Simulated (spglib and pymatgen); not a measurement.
An unreduced description of a crystal follows.

```
TbCo9Si2
1.0
    4.83334    -4.83334     3.13052
    9.66669     0.00000     0.00000
   -4.83334    -4.83334     9.39156
Co Si Tb
18 4 2
Cartesian
  0.42031  -4.33241   7.66201
 10.08700  -5.18637   5.37347
  2.80199  -9.16575  11.63451
  2.80199  -4.33241   7.66201
  0.42031  -9.16575  11.63451
 -0.37855  -5.98522   9.22727
  2.80198  -5.18637   5.37347
  3.60084  -3.53356   3.80821
  9.28814  -3.53356   3.80821
  7.63533  -5.18637   4.53149
  3.60084  -5.98522   9.22727
  1.61115  -7.17606  10.43089
  1.61115  -2.34272   2.60459
  4.45480  -3.53356   6.09675
  8.43419  -5.98522   6.93873
  4.45480  -5.98522   6.93873
 -1.23250  -3.53356   6.09675
  5.25365  -5.18637   4.53149
  4.02782  -2.34272   1.82196
  8.86116  -2.34272   1.82196
 11.27783  -4.75939   3.38722
  6.44449  -4.75939   6.51774
  6.44449  -2.34272   4.16985
  6.44449  -7.17606   8.86563
```

Q: What is the symmetry of this crystal? Give space group, standard cell and sites.

A: Tetragonal, point group 4/mmm, Pearson symbol tI48; the primitive cell holds 24 atoms. Sites, in one of the equivalent choices of origin:

Space group I4₁/amd, origin choice 1 (No. 141); a = 9.667 Å, b = 9.667 Å, c = 6.261 Å, α = 90.00°, β = 90.00°, γ = 90.00°

| atom | site | symmetry | x | y | z |
|---|---|---|---|---|---|
| Tb | 4b | -4m2 | 0.0000 | 0.0000 | 0.5000 |
| Co | 4a | -4m2 | 0.0000 | 0.0000 | 0.0000 |
| Co | 32i | 1 | 0.2058 | 0.1232 | 0.1922 |
| Si | 8c | .2/m. | 0.0000 | 0.2500 | 0.1250 |

Coordinates from mp-1191366 of the Materials Project (computed, not measured). (spglib and pymatgen; tolerance 0.01 Å.)
